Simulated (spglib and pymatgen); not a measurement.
**TcP₃: a form to analyse**

The cell below is in an arbitrary setting: basis, origin, orientation and order of atoms are not standard.

```xyz
16
Lattice="15.3642 0.0000 0.0000 0.0000 3.1174 0.0000 15.3642 0.0000 5.1331" Properties=species:S:1:pos:R:3 pbc="T T T"
P     16.5324     1.4588     1.2653
P     13.5488     3.0175     0.6262
P     16.9155     3.0175     4.8937
P     21.2309     3.0175     2.9662
P     12.2170     1.4588     3.1928
P     24.5977     3.0175     3.8319
P      4.5349     1.4588     0.3997
P     22.5871     3.0175     4.7256
P     14.9050     3.0175     4.0001
P     18.5429     1.4588     2.1590
P     10.8608     1.4588     1.4335
P      8.8503     1.4588     2.3272
Tc    26.7152     3.0175     4.8817
Tc    19.0330     3.0175     3.8440
Tc     6.7328     1.4588     1.2774
Tc    14.4149     1.4588     2.3151
```

Q: Determine the space group and list the independent atoms.

A: Orthorhombic, point group mmm, Pearson symbol oP16; the primitive cell holds 16 atoms. Sites, in one of the equivalent choices of origin:

Space group Pnma (No. 62); a = 15.3642 Å, b = 3.1174 Å, c = 5.1331 Å, α = 90.00°, β = 90.00°, γ = 90.00°

```csv
atom,site,symmetry,x,y,z
Tc,4c,.m.,0.1503,0.2500,0.1489
P,4c,.m.,0.2067,0.7500,0.4779
P,4c,.m.,0.0125,0.2500,0.3534
P,4c,.m.,0.3816,0.2500,0.3207
```

Coordinates from mp-28029 of the Materials Project (computed, not measured). (spglib and pymatgen; tolerance 0.01 Å.)
